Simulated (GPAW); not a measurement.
**Work function of 1T-MnBrI monolayer at several levels**

How far do functional and basis move the work function of 1T-MnBrI monolayer? Where a layer proves gapped, the work function hangs on where the smearing puts the Fermi level, and the band edges take its place.

Calculated with GPAW 26.7.0; GPAW, PAW setups; layer in a repeated cell with vacuum, relaxation of atoms and in-plane cell, in the first sound run; inputs show where later runs differ.

This is a report of a sequence of runs, with most program output left out.

### Step 1. The structure

The cell holds 3 atoms: 1 I, 1 Mn and 1 Br. Cell: a = 3.666 Å, b = 3.666 Å, c = 17.130 Å, α = 90.0°, β = 90.0°, γ = 120.0°. Vacuum lies along c.

### Step 2. Relaxation

Forces are removed first; all later runs use this geometry.

File run.py:

```python
import json
import numpy as np
from ase import Atoms
from ase.filters import FrechetCellFilter
from ase.optimize import BFGS
from gpaw import GPAW, PW

slab = Atoms(
    ['I', 'Mn', 'Br'],
    positions=[
        [1.83320, 1.05840, 7.00000],
        [0.00000, 0.00000, 8.72476],
        [-0.00000, 2.11680, 10.12950]],
    cell=[[3.6664, 0.0, 0.0], [-1.8332, 3.1752, 0.0], [0.0, 0.0, 17.1295]],
    pbc=[True, True, True],
    magmoms=[0.0, 4.0, 0.0])

slab.calc = GPAW(mode=PW(600), xc='PBE', kpts={'size': (9, 9, 1), 'gamma': True},
                 occupations={'name': 'fermi-dirac', 'width': 0.05}, nbands='160%',
                 convergence={'density': 1e-05}, maxiter=200,
                 symmetry={'tolerance': 1e-3}, txt='slab.txt')
result = {}
# The in-plane cell is free; stress needs a cell that repeats along all three vectors
path = []
opt = BFGS(FrechetCellFilter(slab, mask=[1, 1, 0, 0, 0, 1]), maxstep=0.2)
opt.attach(lambda: path.append((slab.get_potential_energy(), slab.positions.tolist(), slab.get_forces().tolist())))
result['relaxed'] = bool(opt.run(fmax=0.02, steps=45))
result['path'] = path
result['cell'] = slab.cell.tolist()
print('in-plane lattice', slab.cell.cellpar().round(4)[[0, 1, 5]])
energy = slab.get_potential_energy()
fermi = slab.calc.get_fermi_level()
v = slab.calc.get_electrostatic_potential().mean((0, 1)) - fermi
n = slab.calc.get_pseudo_density().mean((0, 1))
L = slab.cell[2, 2]
z = np.arange(len(v)) * L / len(v)
low, high = slab.positions[:, 2].min(), slab.positions[:, 2].max()
below, above = np.interp([low - 4.8, high + 4.8], z, v)
slopes = [np.interp(x, z, np.gradient(v, z)) for x in (low - 4.8, high + 4.8)]
eps = np.array([[slab.calc.get_eigenvalues(k, s) for k in range(len(slab.calc.get_ibz_k_points()))]
                for s in range(slab.calc.get_number_of_spins())]) - fermi
top, bottom = eps[eps < 0].max(), eps[eps > 0].min()
dipole = slab.get_dipole_moment()[2]
print(f'energy {energy:.4f} eV, Fermi level {fermi:.4f} eV, dipole {dipole:.5f} e A')
print(f'potential 4.8 A off the faces, from the Fermi level: lower {below:.4f} eV, upper {above:.4f} eV')
print(f'slope of the potential there: lower {slopes[0]:.5f}, upper {slopes[1]:.5f} eV/A')
print(f'nearest levels on the mesh: {top:.4f} and {bottom:.4f} eV')
print('magnetic moment', round(slab.get_magnetic_moment(), 3))
result.update(energy=energy, fermi=fermi, dipole=dipole, below=below, above=above, slopes=slopes, edges=[top, bottom],
              z=z.tolist(), v=v.tolist(), n=n.tolist(), positions=slab.positions.tolist(),
              forces=slab.get_forces(apply_constraint=False).tolist(), moments=slab.get_magnetic_moments().tolist())
json.dump(result, open('result.json', 'w'))
```

The run is started by

```sh
$ OMP_NUM_THREADS=1 OPENBLAS_NUM_THREADS=1 python run.py
```

Run time: 11 min. Hardware: 1 thread of Intel Xeon Platinum 8488C (Sapphire Rapids), shared host; peak memory 0.64 GiB.

This step gave:

```yaml
dipole_along_the_normal: -0.02230 e·Å
levels_nearest_the_fermi_level_on_the_mesh: -0.6146, 0.6572 eV from the Fermi level
site_moments: 0.08941, 4.303, 0.08319 μB
sum_of_the_site_moments: 4.476 μB
```

Table of electrostatic potential energy of an electron (without an applied field's), less the Fermi level, planar mean by z:

```
z (Å)  electrostatic potential energy of an electron (without an applied field's), less the Fermi level, planar mean (eV)
  0.0                                                                                                                4.95
  0.5                                                                                                                4.94
  1.0                                                                                                                4.93
  1.5                                                                                                                4.92
  2.0                                                                                                                4.91
  2.5                                                                                                                4.91
  3.0                                                                                                                4.90
  3.5                                                                                                                4.89
  4.0                                                                                                                4.87
  4.5                                                                                                                4.84
  5.0                                                                                                                4.71
  5.5                                                                                                                4.19
  6.0                                                                                                                1.96
  6.5                                                                                                               -6.04
  7.0                                                                                                               -15.7
  7.5                                                                                                               -7.17
  8.0                                                                                                               -2.37
  8.5                                                                                                               -6.30
  9.0                                                                                                               -5.76
  9.5                                                                                                               -3.73
 10.0                                                                                                               -10.2
 10.5                                                                                                               -5.55
 11.0                                                                                                                2.33
 11.5                                                                                                                4.48
 12.0                                                                                                                4.92
 12.5                                                                                                                5.00
 13.0                                                                                                                5.01
 13.5                                                                                                                5.01
 14.0                                                                                                                5.00
 14.5                                                                                                                4.99
 15.0                                                                                                                4.98
 15.5                                                                                                                4.97
 16.0                                                                                                                4.97
 16.5                                                                                                                4.96
 17.0                                                                                                                4.95
```

Pseudo valence density, planar mean against z:

```
z (Å)  pseudo valence density, planar mean (e/Å³)
 0.00                                           0
 0.52                                           0
 0.87                                           0
 1.40                                           0
 1.75                                           0
 2.27                                      2.2e-6
 2.80                                      1.0e-5
 3.15                                      2.9e-5
 3.67                                      1.4e-4
 4.19                                      6.6e-4
 4.54                                     0.00187
 5.07                                     0.00898
 5.42                                      0.0254
 5.94                                       0.108
 6.47                                       0.270
 6.82                                       0.179
 7.34                                       0.274
 7.87                                       0.264
 8.22                                       0.423
 8.74                                        1.29
 9.09                                       0.646
 9.61                                       0.328
10.14                                       0.279
10.49                                       0.289
11.01                                       0.133
11.54                                      0.0278
11.89                                     0.00911
12.41                                     0.00173
12.76                                      5.8e-4
13.28                                      1.1e-4
13.81                                      2.3e-5
14.16                                      7.8e-6
14.68                                      1.6e-6
15.21                                           0
15.56                                           0
16.08                                           0
16.43                                           0
16.95                                           0
```

Site moment by atom:

```csv
atom,site moment (μB)
I1,0.09
Mn2,4.30
Br3,0.08
```

The relaxation lowered the energy of the cell by 0.574 eV (energies extrapolated to zero smearing; the optimiser's log prints free energies). The largest force left on a free atom is 0.0044 eV/Å.

### Step 3. Plane waves, PBE

The work function is the vacuum plateau of the electrostatic potential less the Fermi level; a dipole layer lets the two faces have plateaus of their own.

This step: GPAW, PAW setups; slab in vacuum (GPAW 26.7.0).

Edit run.py of step 2 so:

```diff
@@ -3,4 +3,2 @@
 from ase import Atoms
-from ase.filters import FrechetCellFilter
-from ase.optimize import BFGS
 from gpaw import GPAW, PW
@@ -10,22 +8,15 @@
     positions=[
-        [1.83320, 1.05840, 7.00000],
-        [0.00000, 0.00000, 8.72476],
-        [-0.00000, 2.11680, 10.12950]],
-    cell=[[3.6664, 0.0, 0.0], [-1.8332, 3.1752, 0.0], [0.0, 0.0, 17.1295]],
-    pbc=[True, True, True],
+        [2.02042, 1.16649, 7.00000],
+        [0.00000, 0.00000, 8.71241],
+        [0.00000, 2.33298, 10.14763]],
+    cell=[[4.04084, 0.0, 0.0], [-2.02042, 3.49947, 0.0], [0.0, 0.0, 17.1476]],
+    pbc=[True, True, False],
     magmoms=[0.0, 4.0, 0.0])
 
-slab.calc = GPAW(mode=PW(600), xc='PBE', kpts={'size': (9, 9, 1), 'gamma': True},
+slab.calc = GPAW(mode=PW(400), xc='PBE', kpts={'size': (9, 9, 1), 'gamma': True},
                  occupations={'name': 'fermi-dirac', 'width': 0.05}, nbands='160%',
                  convergence={'density': 1e-05}, maxiter=200,
+                 poissonsolver={'dipolelayer': 'xy'},
                  symmetry={'tolerance': 1e-3}, txt='slab.txt')
 result = {}
-# The in-plane cell is free; stress needs a cell that repeats along all three vectors
-path = []
-opt = BFGS(FrechetCellFilter(slab, mask=[1, 1, 0, 0, 0, 1]), maxstep=0.2)
-opt.attach(lambda: path.append((slab.get_potential_energy(), slab.positions.tolist(), slab.get_forces().tolist())))
-result['relaxed'] = bool(opt.run(fmax=0.02, steps=45))
-result['path'] = path
-result['cell'] = slab.cell.tolist()
-print('in-plane lattice', slab.cell.cellpar().round(4)[[0, 1, 5]])
 energy = slab.get_potential_energy()
```

The job ended after 36 s (1 thread; peak memory 0.27 GiB).

This step gave:

| Quantity | Value |
| --- | --- |
| dipole along the normal | -0.01587 e·Å |
| levels nearest the Fermi level on the mesh | -0.6149, 0.6574 eV from the Fermi level |
| upper work function | 5.052 eV |
| lower work function | 4.848 eV |
| site moments | 0.08917, 4.302, 0.08322 μB |
| upper ionisation energy | 5.667 eV |
| sum of the site moments | 4.474 μB |

The electrostatic potential energy of an electron (without an applied field's), less the Fermi level, planar mean by z:

z (Å), electrostatic potential energy of an electron (without an applied field's), less the Fermi level, planar mean (eV) and a bar from the least value:
```
        0        5.0 ##############################
        1        4.8 ##############################
        2        4.8 ##############################
        3        4.8 ##############################
        4        4.8 ##############################
        5        4.7 #############################
        6        2.0 ##########################
        7      -15.6 
        8       -2.4 ###################
        9       -5.8 ##############
       10      -10.1 ########
       11        2.3 ##########################
       12        4.9 ##############################
       13        5.0 ##############################
       14        5.1 ##############################
       15        5.1 ##############################
       16        5.1 ##############################
       17        5.0 ##############################
```

Pseudo valence density, planar mean against z:

z (Å), pseudo valence density, planar mean (e/Å³) and a bar from the least value:
```
     0.00       0.00 
     0.64       0.00 
     1.07       0.00 
     1.71       0.00 
     2.36       0.00 
     3.00       0.00 
     3.43       0.00 
     4.07       0.00 
     4.72       0.00 
     5.36       0.02 #
     5.79       0.07 ##
     6.43       0.26 ######
     7.07       0.15 ####
     7.50       0.31 #######
     8.15       0.34 ########
     8.79       1.26 ##############################
     9.43       0.33 ########
     9.86       0.32 ########
    10.50       0.29 #######
    11.15       0.09 ##
    11.57       0.02 #
    12.22       0.00 
    12.86       0.00 
    13.50       0.00 
    13.93       0.00 
    14.58       0.00 
    15.22       0.00 
    15.86       0.00 
    16.29       0.00 
    16.93       0.00
```

The layer is gapped, so the Fermi level lies somewhere inside the gap, set by smearing and numerics, and these work functions are no property of the material; the band edges below the vacuum level are. The potential is flat to 1.3e-4 eV/Å where it is read, so the vacuum is wide enough.

### Step 4. OptPBE vdW: xc = "optPBE-vdW"

The same geometry under optPBE-vdW, to see how far the functional moves the levels against the vacuum (the van der Waals functionals take revPBE setups).

Edit run.py of step 3 so:

```diff
@@ -15,3 +15,3 @@
 
-slab.calc = GPAW(mode=PW(400), xc='PBE', kpts={'size': (9, 9, 1), 'gamma': True},
+slab.calc = GPAW(mode=PW(400), xc='optPBE-vdW', kpts={'size': (9, 9, 1), 'gamma': True},
                  occupations={'name': 'fermi-dirac', 'width': 0.05}, nbands='160%',
```

Wall time 52 s (1 thread); peak memory 0.44 GiB.

This step gave:

- dipole along the normal: -0.01629 e·Å
- levels nearest the Fermi level on the mesh: -0.5789, 0.6246 eV from the Fermi level
- upper work function: 5.320 eV
- lower work function: 5.111 eV
- site moments: 0.09547, 4.300, 0.08805 μB
- upper ionisation energy: 5.899 eV
- sum of the site moments: 4.483 μB

Electrostatic potential energy of an electron (without an applied field's), less the Fermi level, planar mean against z:

| z (Å) | electrostatic potential energy of an electron (without an applied field's), less the Fermi level, planar mean (eV) |
| --- | --- |
| 0.0 | 5.22 |
| 0.5 | 5.11 |
| 1.0 | 5.11 |
| 1.5 | 5.11 |
| 2.0 | 5.11 |
| 2.5 | 5.11 |
| 3.0 | 5.11 |
| 3.5 | 5.11 |
| 4.0 | 5.10 |
| 4.5 | 5.07 |
| 5.0 | 4.94 |
| 5.5 | 4.39 |
| 6.0 | 2.15 |
| 6.5 | -5.88 |
| 7.0 | -15.5 |
| 7.5 | -7.13 |
| 8.0 | -2.33 |
| 8.5 | -6.20 |
| 9.0 | -5.69 |
| 9.5 | -3.66 |
| 10.0 | -10.0 |
| 10.5 | -5.44 |
| 11.0 | 2.48 |
| 11.5 | 4.71 |
| 12.0 | 5.18 |
| 12.5 | 5.29 |
| 13.0 | 5.31 |
| 13.5 | 5.32 |
| 14.0 | 5.32 |
| 14.5 | 5.32 |
| 15.0 | 5.32 |
| 15.5 | 5.32 |
| 16.0 | 5.32 |
| 16.5 | 5.32 |
| 17.0 | 5.26 |

Table of pseudo valence density, planar mean by z:

z (Å), pseudo valence density, planar mean (e/Å³) and a bar from the least value:
```
     0.00       0.00 
     0.64       0.00 
     1.07       0.00 
     1.71       0.00 
     2.36       0.00 
     3.00       0.00 
     3.43       0.00 
     4.07       0.00 
     4.72       0.00 
     5.36       0.02 #
     5.79       0.07 ##
     6.43       0.26 ######
     7.07       0.15 ####
     7.50       0.31 #######
     8.15       0.34 ########
     8.79       1.26 ##############################
     9.43       0.32 ########
     9.86       0.32 ########
    10.50       0.29 #######
    11.15       0.09 ##
    11.57       0.03 #
    12.22       0.00 
    12.86       0.00 
    13.50       0.00 
    13.93       0.00 
    14.58       0.00 
    15.22       0.00 
    15.86       0.00 
    16.29       0.00 
    16.93       0.00
```

Force by atom:

| atom | x (eV/Å) | y (eV/Å) | z (eV/Å) | size |
| --- | --- | --- | --- | --- |
| I1 | 0.000 | 0.000 | -0.206 | 0.206 |
| Mn2 | 0.000 | 0.000 | 0.033 | 0.033 |
| Br3 | 0.000 | 0.000 | 0.173 | 0.173 |

The highest filled level lies 0.579 eV under the Fermi level, so the ionisation energy from the upper face is 5.320 + 0.579 = 5.899 eV, against 5.667 eV in the base run.

### Step 5. Self-consistent run: xc = "vdW-DF2"

The same geometry under vdW-DF2, to see how far the functional moves the levels against the vacuum (the van der Waals functionals take revPBE setups).

Edit run.py of step 4 so:

```diff
@@ -15,3 +15,3 @@
 
-slab.calc = GPAW(mode=PW(400), xc='optPBE-vdW', kpts={'size': (9, 9, 1), 'gamma': True},
+slab.calc = GPAW(mode=PW(400), xc='vdW-DF2', kpts={'size': (9, 9, 1), 'gamma': True},
                  occupations={'name': 'fermi-dirac', 'width': 0.05}, nbands='160%',
```

It took 47 s on 1 thread; peak memory 0.44 GiB.

This step gave:

| Item | Value |
| --- | --- |
| dipole along the normal | -0.01762 e·Å |
| levels nearest the Fermi level on the mesh | -0.4738, 0.5221 eV from the Fermi level |
| upper work function | 5.505 eV |
| lower work function | 5.279 eV |
| site moments | 0.1101, 4.264, 0.1040 μB |
| upper ionisation energy | 5.979 eV |
| sum of the site moments | 4.478 μB |

Table of electrostatic potential energy of an electron (without an applied field's), less the Fermi level, planar mean by z:

| z (Å) | electrostatic potential energy of an electron (without an applied field's), less the Fermi level, planar mean (eV) |
| --- | --- |
| 0.0 | 5.39 |
| 0.5 | 5.28 |
| 1.0 | 5.28 |
| 1.5 | 5.28 |
| 2.0 | 5.28 |
| 2.5 | 5.28 |
| 3.0 | 5.28 |
| 3.5 | 5.28 |
| 4.0 | 5.27 |
| 4.5 | 5.23 |
| 5.0 | 5.09 |
| 5.5 | 4.52 |
| 6.0 | 2.22 |
| 6.5 | -5.87 |
| 7.0 | -15.5 |
| 7.5 | -7.18 |
| 8.0 | -2.37 |
| 8.5 | -6.22 |
| 9.0 | -5.69 |
| 9.5 | -3.63 |
| 10.0 | -9.97 |
| 10.5 | -5.36 |
| 11.0 | 2.60 |
| 11.5 | 4.87 |
| 12.0 | 5.37 |
| 12.5 | 5.47 |
| 13.0 | 5.50 |
| 13.5 | 5.50 |
| 14.0 | 5.50 |
| 14.5 | 5.51 |
| 15.0 | 5.51 |
| 15.5 | 5.51 |
| 16.0 | 5.51 |
| 16.5 | 5.51 |
| 17.0 | 5.44 |

The highest filled level lies 0.474 eV under the Fermi level, so the ionisation energy from the upper face is 5.505 + 0.474 = 5.979 eV, against 5.667 eV in the base run.

### Step 6. Self-consistent run: xc = "revPBE"

The same geometry under revPBE, to see how far the functional moves the levels against the vacuum.

Edit run.py of step 5 so:

```diff
@@ -15,3 +15,3 @@
 
-slab.calc = GPAW(mode=PW(400), xc='vdW-DF2', kpts={'size': (9, 9, 1), 'gamma': True},
+slab.calc = GPAW(mode=PW(400), xc='revPBE', kpts={'size': (9, 9, 1), 'gamma': True},
                  occupations={'name': 'fermi-dirac', 'width': 0.05}, nbands='160%',
```

Elapsed: 36 s, on 1 thread; peak memory 0.26 GiB.

This step gave:

* dipole along the normal: -0.01547 e·Å
* levels nearest the Fermi level on the mesh: -0.6708, 0.7134 eV from the Fermi level
* upper work function: 4.932 eV
* lower work function: 4.733 eV
* site moments: 0.08524, 4.320, 0.07835 μB
* upper ionisation energy: 5.603 eV
* sum of the site moments: 4.483 μB

The highest filled level lies 0.671 eV under the Fermi level, so the ionisation energy from the upper face is 4.932 + 0.671 = 5.603 eV, against 5.667 eV in the base run.

(Part 1 of 2 ends here.)

[Logs are printed without paths, hosts, clocks, repeated set-up lines and the standing remarks that a program may print on its own settings, such as how far it seeks lower states.]

[Hosts, paths, dates, database ids (printed as entryN), source tags and the programs' standing remarks are cut or masked in the printed files.]
